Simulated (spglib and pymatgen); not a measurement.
## HoHO$_{2}$: a form to analyse

```yaml
crystal:
  lattice:
    - [3.48574, 0.00000, 0.00000]
    - [0.00000, 4.84853, 0.00000]
    - [0.00000, 0.00000, 5.46391]
  atoms:
    - { symbol: Ho, position: [0.00000, 0.72316, 0.98253] }
    - { symbol: Ho, position: [0.50000, 0.27684, 0.48253] }
    - { symbol: H, position: [0.50000, 0.19350, 0.96264] }
    - { symbol: H, position: [0.00000, 0.80650, 0.46264] }
    - { symbol: O, position: [0.50000, 0.02133, 0.85645] }
    - { symbol: O, position: [0.00000, 0.97867, 0.35645] }
    - { symbol: O, position: [0.00000, 0.51769, 0.62116] }
    - { symbol: O, position: [0.50000, 0.48231, 0.12116] }
```

**Question.** Convert this structure to an XYZ file.

**Answer.** 
```xyz
8
Lattice="3.4857 0.0000 0.0000 0.0000 4.8485 0.0000 0.0000 0.0000 5.4639" Properties=species:S:1:pos:R:3 pbc="T T T"
Ho     0.0000     3.5063     5.3685
Ho     1.7429     1.3423     2.6365
H      1.7429     0.9382     5.2598
H      0.0000     3.9103     2.5278
O      1.7429     0.1034     4.6796
O      0.0000     4.7451     1.9476
O      0.0000     2.5100     3.3940
O      1.7429     2.3385     0.6620
```

The structure is the DFT-relaxed one (GGA, GGA+U or r2SCAN) of Materials Project entry mp-755543. Analysis: spglib and pymatgen, 0.01 Å.
